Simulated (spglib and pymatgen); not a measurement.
LuZnSn in P6₃/mmc

Space group P6₃/mmc (No. 194); a = b = 4.4001 Å, c = 15.7521 Å, α = β = 90.00°, γ = 120.00°

| atom | site | symmetry | x | y | z |
|---|---|---|---|---|---|
| Lu | 2b | -6m2 | 0.0000 | 0.0000 | 0.2500 |
| Lu | 2a | -3m. | 0.0000 | 0.0000 | 0.0000 |
| Zn | 4f | 3m. | 0.3333 | 0.6667 | 0.1642 |
| Sn | 4f | 3m. | 0.6667 | 0.3333 | 0.1125 |

### Question
Generate every atomic position in the conventional cell.

### Answer
12 atoms, in fractional coordinates:

| atom | x | y | z |
|---|---|---|---|
| Lu | 0.0000 | 0.0000 | 0.2500 |
| Lu | 0.0000 | 0.0000 | 0.7500 |
| Lu | 0.0000 | 0.0000 | 0.0000 |
| Lu | 0.0000 | 0.0000 | 0.5000 |
| Zn | 0.3333 | 0.6667 | 0.1642 |
| Zn | 0.3333 | 0.6667 | 0.3358 |
| Zn | 0.6667 | 0.3333 | 0.6642 |
| Zn | 0.6667 | 0.3333 | 0.8358 |
| Sn | 0.3333 | 0.6667 | 0.6125 |
| Sn | 0.3333 | 0.6667 | 0.8875 |
| Sn | 0.6667 | 0.3333 | 0.1125 |
| Sn | 0.6667 | 0.3333 | 0.3875 |

Coordinates from mp-1210661 of the Materials Project (computed, not measured). (spglib and pymatgen; tolerance 0.01 Å.)
